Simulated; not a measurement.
# Bands, cutoff and cost in G0W0 for WSeS (2H monolayer)

How do accuracy and time trade against each other in G0W0 on WSeS (2H monolayer)?

Main program and level: unnamed code; G0W0 on PBE, plane waves, PAW; PAW set soft_1.

### 1. Set-up

The cell holds 3 atoms: 1 W, 1 S and 1 Se. Its edges and angles: a = 3.221 Å, b = 3.221 Å, c = 29.700 Å, α = 90.0°, β = 90.0°, γ = 120.0°. Vacuum lies along c.

The structure was relaxed with PBE-D3(BJ). The runs that relaxed it are not among those shown. Spin-orbit coupling is left out unless a step names it. The Coulomb interaction is cut off across the vacuum.

### 2. 159 empty bands, screening to 41 eV

G0W0 replaces the xc potential by the self-energy, built once from these orbitals. Only a window of levels is corrected, while the sums run over the empty bands that the input names. This step takes PAW set soft_1 files.

The input, input.yaml:

```yaml
crystal:
  lattice:
    - [3.2214005135, 0.0, 0.0]
    - [-1.6107002568, 2.7898146805, 0.0]
    - [0.0, 0.0, 29.7]
  atoms:
    - { symbol: W, position: [0.3333333333, 0.6666666667, 0.502955079] }
    - { symbol: S, position: [0.6666666667, 0.3333333333, 0.5548973089] }
    - { symbol: Se, position: [0.6666666667, 0.3333333333, 0.4451026911] }
  periodic: [true, true, false]
kpoints:
  mp_grid: { grid: [6, 6, 1] }
hamiltonian:
  xc: pbe
  pseudopotentials: { kind: paw, paw: { folder: soft_1 } }
scf:
  occupations: { method: fixed }
gw:
  n_empty_bands: 159
  ecut_chi: 41
  qp_bands: [v2, c2]
  qp_kpoints: band_edges
  screening: { model: contour_deformation }
```

Started as:

```bash
> dft run input.yaml --threads 4 --pin off --max-ram 17510MiB --backend cpu --events-out ev --progress --plain --runs-dir out
```

Numbers of over 12 decimals in the logs are rounded to 6 here.

The program printed:

```text
Engine: dft, x86_64-unknown-linux-gnu
Pseudopotentials: kind: paw
Pseudopotential: W, paw, valence charge 14, recommended cutoff 420 eV (normal), soft_1/W.paw
Pseudopotential: S, paw, valence charge 6, recommended cutoff 420 eV (normal), soft_1/S.paw
Pseudopotential: Se, paw, valence charge 16, recommended cutoff 420 eV (normal), soft_1/Se.paw
Functional definition: PBE
  parameter kappa = 0.804
  parameter beta = 0.066725
  exchange = pbe_x(kappa = kappa, mu = beta*pi^2/3)
  correlation = pbe_c(beta = beta)
Crystal: 3 atoms, lattice volume = 266.917 Å³
Basis set: ecut = 420 eV, 5307 PW (Γ)
Bands: 22, of which v1, the nominal top of the filled ones, is band 18 counted from 1 (17 counted from 0)
Symmetry: 6 space group operations
Space group: P3m1 (ITA 156), of the structure as read, at distance tolerance 6.4e-5 Å
k-points: 7 of 36 (time reversal used)
Non-local potential: W, projectors of the file, l = 0: 3, l = 1: 2, l = 2: 2, l = 3: 1
Non-local potential: S, projectors of the file, l = 0: 2, l = 1: 2, l = 2: 1
Non-local potential: Se, projectors of the file, l = 0: 2, l = 1: 2, l = 2: 3, l = 3: 1
PAW form: soft (Blöchl's): semilocal exchange-correlation on the pseudo side does not see the compensation charge
PAW one-centre angular grid: W, 590 points (default); XC on 64 Gauss nodes
PAW one-centre angular grid: S, 110 points (default); XC on 64 Gauss nodes
PAW one-centre angular grid: Se, 590 points (default); XC on 64 Gauss nodes
Initial density: superposition of atomic densities (neutral atoms: chi_scale 0, normalization atom)
Initial wavefunctions: pseudopotential atomic-orbital guess
Functional: x = pbe(κ = 0.804, μ = 0.219515), c = pbe(β = 0.066725)
SCF iter   1: F=—  HF=-16759.486758 eV  |F-HF|=—  |Δ(HF+E_count)|=         —  Δρ=1.86e-2  dr2=1.52e0  ethr=3.10e-3  ⟨swp⟩=7.3  Hψ=873  notcnv=0  defer=11
preconditioner: auto → Resta (q_TF=auto, 1.954 Å⁻¹)  ε∞=2.2  [insulator: Δε(μ)=1.765 eV  Ē_g=8.783 eV  n_scr=18 (ndim 8)  ℏωp=9.6 eV  f_vac=0.757  ε∞_Penn≈2.2  vacuum switching on, ρ_ref=5.6e-3 e/Å³]
SCF iter   2: F=—  HF=-16759.240707 eV  |F-HF|=—  |Δ(HF+E_count)|=   2.46e-1  Δρ=9.85e-3  dr2=1.26e0  ethr=3.10e-3  ⟨swp⟩=4.7  Hψ=367  notcnv=0  defer=14
SCF iter   3: F=—  HF=-16759.207578 eV  |F-HF|=—  |Δ(HF+E_count)|=   3.31e-2  Δρ=7.18e-3  dr2=1.04e0  ethr=3.10e-3  ⟨swp⟩=4.4  Hψ=263  notcnv=0  defer=13
SCF iter   4: F=—  HF=-16759.107481 eV  |F-HF|=—  |Δ(HF+E_count)|=   1.00e-1  Δρ=2.63e-3  dr2=1.87e-2  ethr=2.89e-3  ⟨swp⟩=3.0  Hψ=242  notcnv=0  defer=10
SCF iter   5: F=—  HF=-16759.116088 eV  |F-HF|=—  |Δ(HF+E_count)|=   8.61e-3  Δρ=1.72e-3  dr2=1.09e-2  ethr=5.21e-5  ⟨swp⟩=4.3  Hψ=375  notcnv=0  defer=14
SCF iter   6: F=—  HF=-16759.114081 eV  |F-HF|=—  |Δ(HF+E_count)|=   2.01e-3  Δρ=6.02e-4  dr2=1.70e-3  ethr=3.03e-5  ⟨swp⟩=3.6  Hψ=298  notcnv=0  defer=14
SCF iter   7: F=—  HF=-16759.113938 eV  |F-HF|=—  |Δ(HF+E_count)|=   1.43e-4  Δρ=1.91e-4  dr2=1.64e-4  ethr=4.74e-6  ⟨swp⟩=3.1  Hψ=294  notcnv=0  defer=14
SCF iter   8: F=—  HF=-16759.113940 eV  |F-HF|=—  |Δ(HF+E_count)|=   2.00e-6  Δρ=3.23e-5  dr2=1.16e-5  ethr=4.57e-7  ⟨swp⟩=3.7  Hψ=371  notcnv=0  defer=14
SCF iter   9: F=—  HF=-16759.113938 eV  |F-HF|=—  |Δ(HF+E_count)|=   2.22e-6  Δρ=9.02e-6  dr2=7.04e-7  ethr=3.21e-8  ⟨swp⟩=3.0  Hψ=298  notcnv=0  defer=14
SCF iter  10: F=—  HF=-16759.113937 eV  |F-HF|=—  |Δ(HF+E_count)|=   1.74e-7  Δρ=3.41e-6  dr2=1.80e-7  ethr=1.95e-9  ⟨swp⟩=2.9  Hψ=287  notcnv=0  defer=14
SCF iter  11: F=-16759.113937 eV  HF=-16759.113937 eV  |F-HF|=1.99e-9  |Δ(HF+E_count)|=   2.55e-8  Δρ=7.80e-7  dr2=2.86e-9  ethr=2.78e-10  ⟨swp⟩=12.0  Hψ=870  notcnv=0
SCF 1 converged in 11 iterations: F = -16759.113937 eV  dr2 = 2.86e-9
  greatest PAW one-centre occupation: 1.000 electrons in one spin orbital (limit 2), on the Se atom at site 2 (counted from 0), in its partial waves of l = 2
NSCF: frozen V_eff on 7 k-points
G₀W₀ screening: q 1/7
[... further progress lines ...]
SCF converged after 11 iterations
Free energy (F): -16759.113937 eV
Harris-Foulkes:  -16759.113937 eV  (|F-HF|=1.99e-9)
Internal energy: -16759.113937 eV  (E = F + TS)
E sigma→0 (E₀):  -16759.113937 eV
Fermi energy:    -5.389107 eV
--- Per-component energies (eV) ---
  E_band       = -1141.790346
  E_kinetic    = 639.215721
  E_local      = -80761.720759  (includes V_loc(G=0)·N_el)
  E_nonlocal   = -345.129646
  E_hartree    = 40045.200719
  E_xc         = -442.233940
  E_vxc        = -405.208920  (∫ρ·V_xc dr)
  E_paw        = -11316.023543  (= ΣΔE_a)
  E_vpaw       = -359.343539  (= ΣTr[D̂ρ^β])
  E_aug_tail   = -0.000219  (compensation charges beyond the density's cutoff)
  E_ewald      = 35421.577729
  E_smearing   = -0.000000  (= −TS)
  E_closure    = 0.000000  (closes the sum)
  Σ components = -16759.113937   (vs F -16759.113937, Δ=0.00e0)
--- Band table (eV; the first three rows and the last of 7) ---
  k-point 0: bands = [... 14 lower, -7.6996, -6.6036, -6.6036, -5.5428, -2.4152, -2.4152, -2.1728, -2.1728]
  k-point 1: bands = [... 14 lower, -7.8147, -7.0228, -6.8220, -5.7910, -3.1996, -2.6147, -2.5789, -1.7328]
  k-point 2: bands = [... 14 lower, -8.2713, -7.4102, -6.6328, -6.5550, -3.0969, -2.8841, -1.8330, -0.9812]
  k-point 6: bands = [... 14 lower, -9.1900, -8.6912, -7.7675, -5.3891, -3.5773, -2.3250, -1.5721, -0.0549]
--- G₀W₀: contour deformation, 6 samples at zero and on the imaginary axis and 2 off it, 36 q-points, 159 empty bands' worth ---
  eigenvalues of the whole cell's RPA ε∞ on this k-mesh (on a slab, of 1 + 4πα/V) = 1.1744, 3.9850, 3.9850; static W/v taken at q = 0 is 0.461069
  gw.qp_kpoints: band_edges: 7 of 7 stored k-points solved, in 1 pass; an edge of the gap read off the rows below is read off those points alone
    ik  band        ε_KS         Σx   Σc(E_QP)       V_xc       Z   E_QP_lin       E_QP  E_QP is
     0    17     -6.6036   -20.0571     1.7022   -18.4531  0.7396    -6.5056    -6.5053  root
     0    18     -5.5428   -18.0794     1.1496   -16.9579  0.7388    -5.5148    -5.5147  root
     0    19     -2.4152   -13.8204    -3.5985   -18.3749  0.7362    -1.4252    -1.4592  root
     0    20     -2.4152   -13.8204    -3.5985   -18.3749  0.7362    -1.4252    -1.4592  root
     1    17     -6.8220   -18.1620     2.2626   -15.7512  0.7406    -6.9709    -6.9703  root
     1    18     -5.7910   -18.7633     1.3659   -17.4539  0.7349    -5.7347    -5.7346  root
     1    19     -3.1996   -12.8211    -3.2457   -16.8535  0.7467    -2.3929    -2.4130  root
     1    20     -2.6147   -14.1830    -3.3814   -18.4566  0.7318    -1.6915    -1.7225  root
     2    17     -6.6328   -19.2190     2.1351   -17.0661  0.7383    -6.6507    -6.6506  root
     2    18     -6.5550   -18.4570     1.6896   -16.7634  0.7273    -6.5589    -6.5589  root
     2    19     -3.0969   -13.4814    -3.5253   -17.8112  0.7397    -2.2702    -2.2924  root
     2    20     -2.8841   -15.3560    -3.6395   -19.9180  0.7310    -1.9296    -1.9616  root
     3    17     -6.3463   -18.6324     2.1557   -16.4329  0.7440    -6.3902    -6.3901  root
     3    18     -6.3189   -17.9124     1.7265   -16.1072  0.7375    -6.3977    -6.3975  root
     3    19     -2.6463   -16.6258    -4.0621   -21.6603  0.7220    -1.6346    -1.6739  root
     3    20     -2.3598   -14.6462    -4.0619   -19.5585  0.7206    -1.4761    -1.5094  root
     4    17     -6.8308   -18.5780     2.3513   -16.0993  0.7371    -6.9587    -6.9582  root
     4    18     -6.1002   -19.3040     1.6127   -17.7547  0.7325    -6.0368    -6.0367  root
     4    19     -3.5952   -13.1180    -3.1619   -17.0498  0.7476    -2.8078    -2.8253  root
     4    20     -2.7558   -14.5238    -3.7664   -19.1884  0.7327    -1.8260    -1.8576  root
     5    17     -7.4118   -18.9596     2.7241   -16.0792  0.7219    -7.5691    -7.5682  root
     5    18     -5.9027   -18.6356     1.3244   -17.3661  0.7380    -5.8478    -5.8477  root
     5    19     -3.0376   -14.6388    -3.4487   -18.9296  0.7361    -2.1708    -2.1955  root
     5    20     -2.2819   -15.8466    -4.2388   -21.0265  0.7174    -1.2983    -1.3408  root
     6    17     -7.7675   -19.6236     2.8889   -16.6079  0.7085    -7.8948    -7.8942  root
     6    18     -5.3891   -18.6376     0.8305   -17.9138  0.7411    -5.2826    -5.2823  root
     6    19     -3.5773   -15.6345    -3.2595   -19.8005  0.7397    -2.6457    -2.6709  root
     6    20     -2.3250   -12.4861    -3.8264   -17.1492  0.7412    -1.4631    -1.4883  root
```

Elapsed: 28 s, on 4 threads of Intel Xeon Platinum 8259CL at 2.50GHz (Skylake/Cascade Lake), shared host; peak memory 1.4 GiB.

Numbers from this step:

```
bands summed                                 : 177
plane waves in the screening matrix          : 169
q-points in the mesh                         : 36
G0W0 gap on the mesh                         : 2.457 eV
k of the valence top                         : 0.3333, 0.3333, 0
k of the conduction bottom                   : 0.1667, 0.1667, 0
starting gap on the mesh                     : 1.794 eV
Z at the valence top                         : 0.7411
Z at the conduction bottom                   : 0.7476
least direct G0W0 gap on the computed points : 2.611 eV
```

The gap on the mesh goes from 1.79 eV to 2.46 eV, a correction of +0.66 eV. Between the two edge states, bare exchange in place of the xc potential would open the gap by 4.66 eV, and correlation takes back 3.99 eV.

### 3. 393 empty bands, screening to 75 eV

Bands and screening cutoff are moved together, since each hides the error of the other.

input.yaml: that of step 2 with these lines changed.

```diff
@@ -17,5 +17,6 @@
   occupations: { method: fixed }
+  convergence: { dr2_threshold: 1.0e-10 }
 gw:
-  n_empty_bands: 159
-  ecut_chi: 41
+  n_empty_bands: 393
+  ecut_chi: 75.0
   qp_bands: [v2, c2]
```

The program printed:

```text
[...]
Crystal: 3 atoms, lattice volume = 266.917 Å³
Basis set: ecut = 420 eV, 5307 PW (Γ)
Bands: 22, of which v1, the nominal top of the filled ones, is band 18 counted from 1 (17 counted from 0)
Symmetry: 6 space group operations
[...]
k-points: 7 of 36 (time reversal used)
[...]
SCF iter   1: F=—  HF=-16759.486758 eV  |F-HF|=—  |Δ(HF+E_count)|=         —  Δρ=1.86e-2  dr2=1.52e0  ethr=3.10e-3  ⟨swp⟩=7.3  Hψ=873  notcnv=0  defer=11
[...]
SCF iter  15: F=-16759.113937 eV  HF=-16759.113937 eV  |F-HF|=1.06e-10  |Δ(HF+E_count)|=  8.37e-11  Δρ=4.40e-8  dr2=4.81e-11  ethr=1.00e-12  ⟨swp⟩=2.1  Hψ=429  notcnv=0
SCF 1 converged in 15 iterations: F = -16759.113937 eV  dr2 = 4.81e-11
[...]
NSCF: frozen V_eff on 7 k-points
G₀W₀ screening: q 1/7
[... further progress lines ...]
SCF converged after 15 iterations
Free energy (F): -16759.113937 eV
[...]
Internal energy: -16759.113937 eV  (E = F + TS)
E sigma→0 (E₀):  -16759.113937 eV
Fermi energy:    -5.389042 eV
[...]
--- Band table (eV; the first three rows and the last of 7) ---
  k-point 0: bands = [... 14 lower, -7.6995, -6.6036, -6.6036, -5.5428, -2.4151, -2.4151, -2.1727, -2.1727]
  k-point 1: bands = [... 14 lower, -7.8147, -7.0228, -6.8220, -5.7910, -3.1996, -2.6147, -2.5788, -1.7328]
  k-point 2: bands = [... 14 lower, -8.2712, -7.4101, -6.6328, -6.5549, -3.0969, -2.8840, -1.8330, -0.9811]
  k-point 6: bands = [... 14 lower, -9.1899, -8.6911, -7.7675, -5.3890, -3.5772, -2.3249, -1.5720, -0.0549]
[...]
0    17     -6.6036   -20.0571     1.3786   -18.4531  0.7330    -6.8302    -6.8289  root
     0    18     -5.5428   -18.0794     0.8701   -16.9578  0.7323    -5.7957    -5.7942  root
     0    19     -2.4151   -13.8205    -3.9099   -18.3749  0.7290    -1.7570    -1.7705  root
     0    20     -2.4151   -13.8205    -3.9099   -18.3749  0.7290    -1.7570    -1.7705  root
     1    17     -6.8220   -18.1620     1.9713   -15.7512  0.7350    -7.2673    -7.2615  root
     1    18     -5.7910   -18.7633     1.0752   -17.4539  0.7282    -6.0266    -6.0252  root
     1    19     -3.1996   -12.8211    -3.5233   -16.8534  0.7407    -2.6832    -2.6906  root
     1    20     -2.6147   -14.1830    -3.7021   -18.4566  0.7245    -2.0319    -2.0431  root
[...]
6    17     -7.7675   -19.6236     2.6132   -16.6079  0.7021    -8.1758    -8.1698  root
     6    18     -5.3890   -18.6376     0.5305   -17.9138  0.7350    -5.5830    -5.5823  root
     6    19     -3.5772   -15.6345    -3.5853   -19.8005  0.7323    -2.9876    -2.9967  root
     6    20     -2.3249   -12.4861    -4.0809   -17.1492  0.7359    -1.7316    -1.7428  root
```

Run time: 2 min. Hardware: 4 threads; peak memory 3.4 GiB; 7.4 min of CPU time.

This step gave:

```
bands summed                                 : 411
plane waves in the screening matrix          : 377
q-points in the mesh                         : 36
G0W0 gap on the mesh                         : 2.485 eV
k of the valence top                         : 0.3333, 0.3333, 0
k of the conduction bottom                   : 0.1667, 0.1667, 0
starting gap on the mesh                     : 1.794 eV
Z at the valence top                         : 0.7350
Z at the conduction bottom                   : 0.7417
least direct G0W0 gap on the computed points : 2.586 eV
```

Against the run with 6×6×1 mesh, 159 empty bands, screening to 41 eV, PAW set soft_1 files, the gap moves by +0.03 eV.

### 4. Convergence and cost

Times are wall times on 4 threads of Intel Xeon Platinum 8259CL at 2.50GHz (Skylake/Cascade Lake), shared host, good to a factor of about two.

| mesh | files | frequency | bands summed | cutoff (eV) | start (eV) | G0W0 (eV) | time | host memory (GiB) |
| --- | --- | --- | --- | --- | --- | --- | --- | --- |
| 6×6×1 | PAW set soft_1 | contour deformation | 177 | 41 | 1.794 | 2.457 | 28 s | 1.4 |
| 6×6×1 | PAW set soft_1 | contour deformation | 411 | 75 | 1.794 | 2.485 | 2 min | 3.4 |

How the two edges are built up, in eV (the quasiparticle level is the starting level plus Σx plus Σc less Vxc):

| run | edge | start | Σx | Σc | Vxc | Z | QP |
| --- | --- | --- | --- | --- | --- | --- | --- |
| 177 bands | valence top | -5.39 | -18.64 | 0.83 | -17.91 | 0.74 | -5.28 |
| 177 bands | conduction bottom | -3.60 | -13.12 | -3.16 | -17.05 | 0.75 | -2.83 |
| 411 bands | valence top | -5.39 | -18.64 | 0.53 | -17.91 | 0.73 | -5.58 |
| 411 bands | conduction bottom | -3.60 | -13.12 | -3.43 | -17.05 | 0.74 | -3.10 |

### 5. Results

- 177 bands, 41 eV: 2.457 eV
- 411 bands, 75 eV: 2.485 eV
- estimated limit in bands and cutoff: 2.51 eV
- mesh and start: 6×6×1, PBE

In words: A line in one over the bands through the two rungs gives 2.51 eV, +0.02 eV from the top rung; with two points alone it is an unchecked estimate. The rungs stand 0.05 eV (177 bands) and 0.02 eV (411 bands) from it. From 177 to 411 bands the gap moves by +0.03 eV while the time grows 4.3-fold. Σc changes by −0.30 eV at the valence top and −0.27 eV at the conduction bottom, so the levels themselves move more than the gap between them. The mesh in the plane is coarse for a sheet; gap and any exciton binding can still move on denser ones. The many-body steps are scalar-relativistic: spin-orbit coupling is not in them.

[Paths, hosts, dates, memory and timing lines, banners, echoed tables and standing remarks are left out of the program output.]

[Logs are printed without paths, hosts, clocks, repeated set-up lines and the standing remarks that a program may print on its own settings, such as how far it seeks lower states.]

[Runs of the session that timed out or met a known fault of the program may be left out.]

[Cells called generated may have been cut or substituted from an entry of the Crystallography Open Database or the Materials Project.]

[Hosts, paths, dates, database ids (printed as entryN), source tags and the programs' standing remarks are cut or masked in the printed files.]
